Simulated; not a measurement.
Spin states of [In(Me)2(NH3)]+, started from a rough xTB geometry. Each multiplicity (1, 3) was relaxed separately from this start (or a copy with other small noise):

```xyz
13

In     0.0393     0.6174     0.1516
C      1.7515     1.2133    -1.1783
H      2.5989     0.4994    -0.9920
H      2.0250     2.2632    -0.8514
H      1.4540     1.1947    -2.1854
C     -1.6830     0.6196     1.6382
H     -2.2664    -0.2928     1.4814
H     -2.2738     1.4903     1.4349
H     -1.2501     0.6495     2.6374
N     -0.0562    -1.7802    -0.4812
H     -0.7531    -1.9513    -1.2256
H     -0.4088    -2.3684     0.2972
H      0.8224    -2.1548    -0.7268
```

Charge 1. Energies are electronic, without zero-point terms. Only these multiplicities were tried. The multiplicity alone is fixed; the spatial state is the one that the search reached.

Task: Give the order of the spin states from r2SCAN/def2-TZVP with def2 ECPs (unrestricted).

Result: Singlet < triplet. The singlet lies lowest; the triplet follows 50.8 kcal/mol above it.

| state | ΔE (kcal/mol) | <S²> | point group | bonding | Hessian |
|---|---|---|---|---|---|
| singlet | 0.0 | 0.00 | C1 | same bonds, T-shaped, trans C/C | very flat minimum (lowest mode 5 cm⁻¹; its symmetry is not resolved) |
| triplet | 50.8 | 2.02 | C1 | same bonds, pyramidal, angles summing to 283° | minimum |

- singlet: distances In1–C2 2.108 Å, In1–C6 2.108 Å, In1–N10 2.382 Å; angles at In1 99, 99, 162°.
- triplet: distances In1–C2 2.384 Å, In1–C6 2.387 Å, In1–N10 2.431 Å; angles at In1 87, 98, 98°.

Spin–orbit coupling is left out, which matters for heavy atoms.
